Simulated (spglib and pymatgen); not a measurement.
```
Ca4GaSi3
1.0
    4.00979     0.00000     0.00000
    0.00000     4.50926     0.00000
    0.00000     0.00000    10.81090
Ca Ga Si
4 1 3
Direct
  0.00000   0.00000   0.36390
  0.00000   0.50000   0.85920
  0.50000   0.50000   0.13960
  0.50000   0.00000   0.63880
  0.00000   0.00000   0.06850
  0.00000   0.50000   0.56660
  0.50000   0.50000   0.43460
  0.50000   0.00000   0.92890
```

Task: Give the reciprocal lattice vectors (with 2π) and the volume of the Brillouin zone.

Result: rows in 1/Å:
```
1.5670  0.0000  0.0000
0.0000  1.3934  0.0000
0.0000  0.0000  0.5812
```

Zone volume 1.269 Å⁻³.

Task: How many irreducible k-points remain of a Γ-centred 6×6×2 mesh, with time reversal?

Result: 32 of 72.

Structure: Materials Project mp-1227558, relaxed with DFT. Analysis: spglib and pymatgen, 0.01 Å.
